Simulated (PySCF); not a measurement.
Gas-phase reaction: SiHCl2 + Br2 ⇌ SiBr2 + 2 Cl + H

Energies from PySCF, thermal terms from the rigid-rotor harmonic-oscillator model, ideal gas at 1 bar. † marks an energy on the PBE0/def2-TZVP geometry and frequencies; other levels use their own. MP2 and CCSD(T) freeze the core. Open shells (unrestricted): SiHCl2 (multiplicity 2), Cl (multiplicity 2), H (multiplicity 2); the rest are closed-shell singlets. Spin-orbit splitting is ignored; it lowers the true energy and changes the entropy of Cl. B3LYP is the form with VWN-RPA correlation. Br: all electrons, no relativistic terms. SiHCl2: computed as isolated molecules; such fragments, hydroxides, amides, oligomers or adducts are transient or little studied in the gas. MP2 isn't extrapolated to the basis-set limit. CCSD(T) isn't extrapolated to the basis-set limit.

```
level                ΔH°(298 K), kJ
-------------------  --------------
B3LYP/def2-TZVP†                515
CCSD(T)/def2-TZVPP†      (withheld)
MP2/def2-TZVPP†                 522
PBE/def2-TZVP†                  544
PBE0/def2-SVP†           (withheld)
PBE0/def2-TZVP                  535
r2SCAN/def2-TZVP†               551
ωB97M-V/def2-TZVP†       (withheld)
ωB97X-V/def2-TZVP†       (withheld)
```

Problem. Some entries are withheld; supply them.

Solution. 
- CCSD(T)/def2-TZVPP†, ΔH°(298 K), kJ: 503
- PBE0/def2-SVP†, ΔH°(298 K), kJ: 513
- ωB97M-V/def2-TZVP†, ΔH°(298 K), kJ: 525
- ωB97X-V/def2-TZVP†, ΔH°(298 K), kJ: 539
